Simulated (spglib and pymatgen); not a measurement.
Simulated powder pattern, Cu Kα, λ = 1.54184 Å (kinematic, ideal powder, no thermal factors, no anomalous dispersion; the 14 strongest lines at most, above 1 %, up to 2θ = 90°):

```csv
2θ (°),I/Imax (%)
19.33,96
20.07,45
22.70,85
22.80,33
31.51,41
32.27,100
32.52,93
38.52,37
38.57,39
46.35,93
46.58,48
57.32,38
58.45,50
58.92,35
```

Q: To which candidate does the pattern belong?
A. NaCoF3, Pnma (No. 62), a = 5.5746 Å, b = 7.7045 Å, c = 5.3691 Å, α = β = γ = 90.00°
B. NaCrF4, P2₁/c (No. 14), a = 7.7563 Å, b = 5.2698 Å, c = 7.3475 Å, α = γ = 90.00°, β = 100.64°
C. Na2NbF6, P4₂/mnm (No. 136), a = b = 4.9887 Å, c = 10.2595 Å, α = β = γ = 90.00°
D. Na3CrF6, P2₁/c (No. 14), a = 5.4120 Å, b = 5.6786 Å, c = 9.4474 Å, α = γ = 90.00°, β = 124.35°

A: D, Na3CrF6, P2₁/c (No. 14), a = 5.4120 Å, b = 5.6786 Å, c = 9.4474 Å, α = γ = 90.00°, β = 124.35°

Other candidates: Na2NbF6, DFT-relaxed, Materials Project mp-9753; NaCrF4, DFT-relaxed, Materials Project mp-17523; NaCoF3, DFT-relaxed, Materials Project mp-21404.

Structure: Materials Project mp-560929, relaxed with DFT. Analysis: spglib and pymatgen, 0.01 Å.
